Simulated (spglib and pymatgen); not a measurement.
Space group P-1 (No. 2); a = 5.290 Å, b = 8.180 Å, c = 10.026 Å, α = 87.14°, β = 75.39°, γ = 88.95°

```tsv
atom	site	symmetry	x	y	z
Sb	2i	1	0.1342	0.2528	0.3165
H	2i	1	0.6029	0.2590	0.5896
H	2i	1	0.2001	0.4564	0.8265
H	2i	1	0.1832	0.0202	0.8196
S	2i	1	0.4298	0.2324	0.8092
O	2i	1	0.4247	0.2405	0.6563
O	2i	1	0.6669	0.6028	0.1305
O	2i	1	0.2031	0.1177	0.8756
O	2i	1	0.3257	0.8080	0.1641
F	2i	1	0.1322	0.7058	0.5161
F	2i	1	0.0023	0.4429	0.2294
F	2i	1	0.8758	0.1248	0.2598
F	2i	1	0.3623	0.3945	0.3749
F	2i	1	0.3815	0.2141	0.1473
F	2i	1	0.2535	0.0661	0.4039
```

Problem. How many optical modes are there at Γ, of which symmetry, and which show in IR and Raman spectra?

Solution. Point group -1, 30 atoms in the primitive cell, 90 modes. Γ = 45Ag + 45Au. Acoustic: 3Au. IR active: 42Au. Raman active: 45Ag. Silent: none. (Labels as in phonopy's character tables, standard setting.)

Problem. Can this crystal be polar, piezoelectric or chiral, and how many independent tensor components has it?

Solution. 
| Property | Result |
|---|---|
| Point group | -1 |
| Centre of inversion | yes |
| Chiral (Sohncke) group | no |
| Spontaneous polarisation | forbidden |
| Dielectric tensor | 6 independent; non-zero ε11, ε22, ε33, ε23, ε13, ε12 |
| Piezoelectric tensor | all zero |
| Elastic tensor | 21 independent; non-zero C11, C12, C13, C14, C15, C16, C22, C23, C24, C25, C26, C33, C34, C35, C36, C44, C45, C46, C55, C56, C66 |

(Cartesian frame: a along x, b in the xy plane; Voigt indices.)

Coordinates from mp-1179614 of the Materials Project (computed, not measured). Worked out with spglib and pymatgen to 0.01 Å.
